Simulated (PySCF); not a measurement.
Gas-phase reaction: SO₂ + CO = COS + 2 O

Energies from PySCF, thermal terms from the rigid-rotor harmonic-oscillator model, ideal gas at 1 bar. The comparison is the NASA 1993 polynomial table, which mixes measured and estimated data. † marks an energy on the PBE0/def2-TZVP geometry and frequencies; other levels use their own. MP2 and CCSD(T) freeze the core. 6-31G* has spherical d functions here. Open shells (unrestricted): O (multiplicity 3, electronic degeneracy 9); the rest are closed-shell singlets. Spin-orbit splitting is ignored; it lowers the true energy and changes the entropy of O. MP2 isn't extrapolated to the basis-set limit; its ΔH°(298 K) is 621.1 kJ in def2-SVP and 775.0 kJ in def2-TZVPP. CCSD(T) isn't extrapolated to the basis-set limit; its ΔH°(298 K) is 563.7 kJ in def2-SVP and 707.4 kJ in def2-TZVPP. The harmonic model lacks anharmonicity and excited electronic states, which grow with temperature; levels with a mode under 35 cm⁻¹ are left out. Warning, large T1 diagnostic: SO₂ (CCSD(T)/def2-TZVPP†).

```tsv
level	ΔH°(298 K), kJ	minus table	ΔG°(2500 K), kJ
table	767.3	-	456.2
CCSD(T)/def2-TZVPP†	707.4	-59.9	395.1
HF/6-31G*	196.7	-570.6	-119.8
HF/def2-TZVP†	303.5	-463.8	-8.8
M06-2X/def2-TZVP†	722.5	-44.8	410.2
MP2/def2-TZVPP†	775.0	7.7	462.6
PBE0/def2-TZVP	697.4	-69.9	385.0
r2SCAN/def2-TZVP†	717.8	-49.5	405.4
ωB97M-V/def2-TZVP†	746.2	-21.1	433.9
```
